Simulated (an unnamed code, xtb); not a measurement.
One start relaxed at several levels (xtb for GFN2-xTB, else the unnamed code in def2-TZVP; the unnamed code runs restricted): Ga(Me)3(NH3), start shape: trigonal monopyramidal, N at the apex.

```xyz
17

Ga    -0.1859    -0.3861    -0.4095
C      1.5465    -1.4415    -0.1833
H      1.4230    -2.5077    -0.4020
H      1.9161    -1.3742     0.8450
H      2.3446    -1.0672    -0.8318
C     -1.8089    -0.8318     0.7414
H     -2.7123    -0.3191     0.3967
H     -1.6607    -0.5677     1.7933
H     -2.0303    -1.9030     0.7166
C     -0.2936     1.1150    -1.7873
H      0.1017     0.7938    -2.7552
H      0.2797     1.9983    -1.4914
H     -1.3250     1.4358    -1.9651
N      0.5122     1.0939     1.1483
H      1.3170     0.7062     1.6326
H     -0.2126     1.2842     1.8340
H      0.7889     1.9711     0.7177
```
Charge 0, spin multiplicity 1.

Bonds are judged by distance (1.2 times the sum of covalent radii, 1.32 for bridging hydrogen, 1.5 where pieces are held stiffly; atoms across a flat four-ring of two O, N, S or halogen bridges, and doubly bridged s-block atoms, are not joined).

```csv
level,first stationary point,lowering from it (kcal/mol),final structure,point group,C–Ga bonds (Å),Ga–N bonds (Å),C–H bonds (Å),lowest mode (cm⁻¹),"rough cost (core-s, shared machine)"
GFN2-xTB,minimum,0.0,"same bonds, four-coordinate with largest angles of 119° and 119°",C3v,2.038,2.246,1.094 to 1.095,57,-
PBE0-D3(BJ),minimum,0.0,"same bonds, four-coordinate with largest angles of 118° and 118°",C3v,1.995,2.185,1.094,51,900
```
